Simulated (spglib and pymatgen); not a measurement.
```cif
data_Ge12Ho4Ni20
_chemical_formula_sum 'Ho4 Ni20 Ge12'
_space_group_name_H-M_alt 'Pnma'
_space_group_IT_number 62
_space_group_name_Hall '-P 2ac 2n'
_cell_length_a 18.88962
_cell_length_b 3.81706
_cell_length_c 6.78201
_cell_angle_alpha 90.000
_cell_angle_beta 90.000
_cell_angle_gamma 90.000
loop_
_atom_site_label
_atom_site_type_symbol
_atom_site_symmetry_multiplicity
_atom_site_Wyckoff_symbol
_atom_site_fract_x
_atom_site_fract_y
_atom_site_fract_z
_atom_site_occupancy
Ho1 Ho 4 c 0.14540 0.25000 0.87910 1
Ni1 Ni 4 c 0.20020 0.75000 0.18880 1
Ni2 Ni 4 c 0.49580 0.25000 0.36730 1
Ni3 Ni 4 c 0.01290 0.25000 0.61830 1
Ni4 Ni 4 c 0.11210 0.25000 0.35920 1
Ni5 Ni 4 c 0.29250 0.25000 0.07470 1
Ge1 Ge 4 c 0.41400 0.25000 0.09320 1
Ge2 Ge 4 c 0.23650 0.25000 0.38290 1
Ge3 Ge 4 c 0.07580 0.75000 0.14820 1
```

**Question.** Do the factor-group analysis of the Γ-point phonons.

**Answer.** Point group mmm, 36 atoms in the primitive cell, 108 modes. Γ = 18Ag + 9B1g + 18B2g + 9B3g + 9Au + 18B1u + 9B2u + 18B3u. Acoustic: B1u + B2u + B3u. IR active: 17B1u + 8B2u + 17B3u. Raman active: 18Ag + 9B1g + 18B2g + 9B3g. Silent: 9Au. (Labels as in phonopy's character tables, standard setting.)

Coordinates from mp-1196011 of the Materials Project (computed, not measured). Worked out with spglib and pymatgen to 0.01 Å.
